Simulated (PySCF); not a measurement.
Gas-phase reaction: BCl2OH + O ⇌ BOCl + HOCl

Method: PySCF energies (xtb for GFN2) plus ideal-gas RRHO corrections (1 bar). † marks an energy on the PBE0/def2-TZVP geometry and frequencies; other levels use their own. 6-31G* has spherical d functions here. Open shells (unrestricted): O (multiplicity 3, electronic degeneracy 9); the rest are closed-shell singlets. GFN2 has no spin-polarisation term. Spin-orbit splitting is ignored; it lowers the true energy and changes the entropy of O. B3LYP is the form with VWN-RPA correlation. BCl2OH: computed as isolated molecules; such fragments, hydroxides, amides, oligomers or adducts are transient or little studied in the gas. The harmonic model lacks anharmonicity and excited electronic states, which grow with temperature; levels with a mode under 35 cm⁻¹ are left out. Internal rotation in BCl2OH is treated as a harmonic vibration of one conformer, which makes the entropy rough.

ΔH° and ΔS° at 298 K: B3LYP/6-31G* -71 kJ, 16 J/K; B3LYP/def2-TZVP† -90 kJ, 15 J/K; GFN2-xTB -561 kJ, 13 J/K; HF/6-31G* 175 kJ, 16 J/K; HF/def2-TZVP† 158 kJ, 15 J/K; PBE/def2-SVP -100 kJ, 16 J/K.

With the heat capacities included, give log10 K (1 bar) at 1000, 1200, 1400, 1600, 2500 K from B3LYP/6-31G*, B3LYP/def2-TZVP†, GFN2-xTB, HF/6-31G*, HF/def2-TZVP†, PBE/def2-SVP.


| T (K) | B3LYP/6-31G* | B3LYP/def2-TZVP† | GFN2-xTB | HF/6-31G* | HF/def2-TZVP† | PBE/def2-SVP |
|---|---|---|---|---|---|---|
| 1000 | 4.4 | 5.3 | 29.7 | -8.5 | -7.7 | 5.9 |
| 1200 | 3.7 | 4.4 | 24.7 | -7.0 | -6.4 | 4.9 |
| 1400 | 3.2 | 3.8 | 21.2 | -6.0 | -5.4 | 4.3 |
| 1600 | 2.8 | 3.3 | 18.5 | -5.3 | -4.8 | 3.8 |
| 2500 | 1.8 | 2.1 | 11.7 | -3.4 | -3.1 | 2.4 |
